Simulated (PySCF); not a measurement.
Gas-phase reaction: 3 H₃SiOH + F₂ → SiF(OH)₃ + 2 SiH₄ + HF

Computed with PySCF and rigid-rotor harmonic-oscillator thermochemistry at 1 bar. † marks an energy on the PBE0/def2-TZVP geometry and frequencies; other levels use their own. 6-31G* has spherical d functions here. All species are closed-shell singlets. No R ln 2 is added for the mirror-image form of SiF(OH)₃. H₃SiOH, SiF(OH)₃: computed as isolated molecules; such fragments, hydroxides, amides, oligomers or adducts are transient or little studied in the gas. The harmonic model lacks anharmonicity and excited electronic states, which grow with temperature; levels with a mode under 35 cm⁻¹ are left out. Internal rotation in H₃SiOH, SiF(OH)₃ is treated as a harmonic vibration of one conformer, which makes the entropy rough.

ΔH° and ΔS° at 298 K: BLYP/def2-TZVP† -703 kJ, -65 J/K; HF/6-31G* -764 kJ, -57 J/K; M06-2X/def2-TZVP† -782 kJ, -65 J/K; PBE0/def2-SVP† -723 kJ, -65 J/K.

### Question
With the heat capacities included, give log10 K (1 bar) at 1000, 1400, 1600, 1800, 2500 K from BLYP/def2-TZVP†, HF/6-31G*, M06-2X/def2-TZVP†, PBE0/def2-SVP†.

### Answer
| T (K) | BLYP/def2-TZVP† | HF/6-31G* | M06-2X/def2-TZVP† | PBE0/def2-SVP† |
|---|---|---|---|---|
| 1000 | 33.6 | 37.3 | 37.7 | 34.7 |
| 1400 | 23.2 | 26.0 | 26.1 | 23.9 |
| 1600 | 19.9 | 22.4 | 22.5 | 20.6 |
| 1800 | 17.4 | 19.7 | 19.7 | 18.0 |
| 2500 | 11.7 | 13.5 | 13.3 | 12.1 |
